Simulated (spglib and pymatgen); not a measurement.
A powder of K2PtI6 is tetragonal.

Simulated powder pattern, Cu Kα, λ = 1.54184 Å (kinematic, ideal powder, no thermal factors, no anomalous dispersion; the 18 strongest lines at most, above 1 %, up to 2θ = 90°):

```
2θ (°)  I/Imax (%)
------  ----------
13.74          100
14.79           48
16.40           53
26.06           30
27.12           31
27.69           91
29.84           64
30.10           42
33.15           72
37.19           36
39.42           19
40.03           19
45.19           53
46.28           20
47.58           16
48.39           28
51.60           23
79.87           17
```

Task: What lattice and cell parameters give these lines?

Result: Centring P, a = b = 7.6445 Å, c = 11.9776 Å, α = β = γ = 90.00°. Lines: 13.74° (101), 14.79° (002), 16.40° (110), 26.06° (210), 27.12° (211), 27.69° (202), 29.84° (004), 30.10° (212), 33.15° (220), 37.19° (310), 39.42° (105), 40.03° (214), 45.19° (224), 46.28° (215), 47.58° (400), 48.39° (314), 51.60° (412), 79.87° (534). The structure behind the pattern has space group P4/mnc (No. 128); the lines alone need not fix it.

Structure: Materials Project mp-28247, relaxed with DFT. Worked out with spglib and pymatgen to 0.01 Å.
